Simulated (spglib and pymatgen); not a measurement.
# Pr₂Ga₅Au₃: one structure

Space group P-4m2 (No. 115); a = b = 4.381 Å, c = 10.541 Å, α = β = γ = 90.00°

```csv
atom,site,symmetry,x,y,z
Pr,2g,2mm.,0.0000,0.5000,0.2513
Ga,1b,-4m2,0.5000,0.5000,0.0000
Ga,1a,-4m2,0.0000,0.0000,0.0000
Ga,2g,2mm.,0.5000,0.0000,0.3650
Ga,1d,-4m2,0.0000,0.0000,0.5000
Au,2g,2mm.,0.5000,0.0000,0.1287
Au,1c,-4m2,0.5000,0.5000,0.5000
```

Task: Which lines does a powder of this crystal give with Cu Kα radiation (λ = 1.54184 Å)?

Result: Simulated powder pattern, Cu Kα, λ = 1.54184 Å (kinematic, ideal powder, no thermal factors, no anomalous dispersion; the 30 strongest lines at most, above 1 %, up to 2θ = 90°):

```json
[
 {"2θ (°)": "20.27", "d (Å)": "4.381", "I/Imax (%)": "4.8", "hkl": "(100)"},
 {"2θ (°)": "21.97", "d (Å)": "4.046", "I/Imax (%)": "15", "hkl": "(101)"},
 {"2θ (°)": "25.35", "d (Å)": "3.514", "I/Imax (%)": "8.0", "hkl": "(003)"},
 {"2θ (°)": "26.46", "d (Å)": "3.369", "I/Imax (%)": "27", "hkl": "(102)"},
 {"2θ (°)": "28.82", "d (Å)": "3.098", "I/Imax (%)": "22", "hkl": "(110)"},
 {"2θ (°)": "30.07", "d (Å)": "2.972", "I/Imax (%)": "22", "hkl": "(111)"},
 {"2θ (°)": "32.67", "d (Å)": "2.741", "I/Imax (%)": "80", "hkl": "(103)"},
 {"2θ (°)": "33.56", "d (Å)": "2.671", "I/Imax (%)": "100", "hkl": "(112)"},
 {"2θ (°)": "41.21", "d (Å)": "2.190", "I/Imax (%)": "81", "hkl": "(200)"},
 {"2θ (°)": "45.17", "d (Å)": "2.007", "I/Imax (%)": "37", "hkl": "(114)"},
 {"2θ (°)": "47.18", "d (Å)": "1.926", "I/Imax (%)": "4.3", "hkl": "(211)"},
 {"2θ (°)": "47.88", "d (Å)": "1.900", "I/Imax (%)": "37", "hkl": "(105)"},
 {"2θ (°)": "49.00", "d (Å)": "1.859", "I/Imax (%)": "5.8", "hkl": "(203)"},
 {"2θ (°)": "49.64", "d (Å)": "1.836", "I/Imax (%)": "10", "hkl": "(212)"},
 {"2θ (°)": "53.55", "d (Å)": "1.711", "I/Imax (%)": "40", "hkl": "(213)"},
 {"2θ (°)": "59.70", "d (Å)": "1.549", "I/Imax (%)": "27", "hkl": "(220)"},
 {"2θ (°)": "60.59", "d (Å)": "1.528", "I/Imax (%)": "12", "hkl": "(116)"},
 {"2θ (°)": "61.00", "d (Å)": "1.519", "I/Imax (%)": "3.5", "hkl": "(205)"},
 {"2θ (°)": "64.98", "d (Å)": "1.435", "I/Imax (%)": "29", "hkl": "(215)"},
 {"2θ (°)": "67.62", "d (Å)": "1.385", "I/Imax (%)": "4.0", "hkl": "(310)"},
 {"2θ (°)": "68.28", "d (Å)": "1.374", "I/Imax (%)": "4.6", "hkl": "(311)"},
 {"2θ (°)": "69.74", "d (Å)": "1.349", "I/Imax (%)": "9.0", "hkl": "(303)"},
 {"2θ (°)": "70.25", "d (Å)": "1.340", "I/Imax (%)": "23", "hkl": "(312)"},
 {"2θ (°)": "71.61", "d (Å)": "1.318", "I/Imax (%)": "7.6", "hkl": "(008)"},
 {"2θ (°)": "72.23", "d (Å)": "1.308", "I/Imax (%)": "3.3", "hkl": "(216)"},
 {"2θ (°)": "77.90", "d (Å)": "1.226", "I/Imax (%)": "15", "hkl": "(314)"},
 {"2θ (°)": "79.91", "d (Å)": "1.200", "I/Imax (%)": "8.2", "hkl": "(305)"},
 {"2θ (°)": "84.34", "d (Å)": "1.148", "I/Imax (%)": "11", "hkl": "(323)"},
 {"2θ (°)": "86.12", "d (Å)": "1.129", "I/Imax (%)": "19", "hkl": "(208)"},
 {"2θ (°)": "89.48", "d (Å)": "1.095", "I/Imax (%)": "9.2", "hkl": "(400)"}
]
```

Structure: Materials Project mp-1219847, relaxed with DFT. (spglib and pymatgen; tolerance 0.01 Å.)
